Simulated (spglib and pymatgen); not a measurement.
CaTi4(CuO4)3 structure problem

The cell below is in an arbitrary setting: basis, origin, orientation and order of atoms are not standard.

```cif
data_CaCu3O12Ti4
_chemical_formula_sum 'Ca1 Cu3 O12 Ti4'
_space_group_name_H-M_alt 'P 1'
_space_group_IT_number 1
_cell_length_a 10.55013
_cell_length_b 7.46007
_cell_length_c 6.46060
_cell_angle_alpha 125.264
_cell_angle_beta 144.736
_cell_angle_gamma 45.000
loop_
_space_group_symop_operation_xyz
  'x, y, z'
loop_
_atom_site_label
_atom_site_type_symbol
_atom_site_fract_x
_atom_site_fract_y
_atom_site_fract_z
_atom_site_occupancy
Ca1 Ca 0.61117 0.46300 0.43997 1
Cu1 Cu 0.11117 0.96300 0.43997 1
Cu2 Cu 0.61117 0.96300 0.43997 1
Cu3 Cu 0.11117 0.46300 0.43997 1
O1 O 0.43399 0.94288 0.43997 1
O2 O 0.78835 0.58852 0.43997 1
O3 O 0.91387 0.28582 0.04537 1
O4 O 0.30847 0.28582 0.83457 1
O5 O 0.78835 0.98312 0.43997 1
O6 O 0.13129 0.76570 0.08561 1
O7 O 0.73669 0.16030 0.08561 1
O8 O 0.30847 0.64018 0.83457 1
O9 O 0.91387 0.64018 0.04537 1
O10 O 0.48565 0.76570 0.79433 1
O11 O 0.09105 0.16030 0.79433 1
O12 O 0.43399 0.33748 0.43997 1
Ti1 Ti 0.11117 0.96300 0.93997 1
Ti2 Ti 0.61117 0.46300 0.93997 1
Ti3 Ti 0.61117 0.96300 0.93997 1
Ti4 Ti 0.11117 0.46300 0.93997 1
```

**Question.** Reduce this cell to its standard setting and name the space group.

**Answer.** Cubic, point group m-3, Pearson symbol cI40; the primitive cell holds 20 atoms. Sites, in one of the equivalent choices of origin:

Space group Im-3 (No. 204); a = b = c = 7.460 Å, α = β = γ = 90.00°

| atom | site | symmetry | x | y | z |
|---|---|---|---|---|---|
| Ca | 2a | m-3. | 0.0000 | 0.0000 | 0.0000 |
| Ti | 8c | .-3. | 0.2500 | 0.2500 | 0.2500 |
| Cu | 6b | mmm.. | 0.0000 | 0.0000 | 0.5000 |
| O | 24g | m.. | 0.0000 | 0.3027 | 0.1772 |

Coordinates from mp-22592 of the Materials Project (computed, not measured). Analysis: spglib and pymatgen, 0.01 Å.
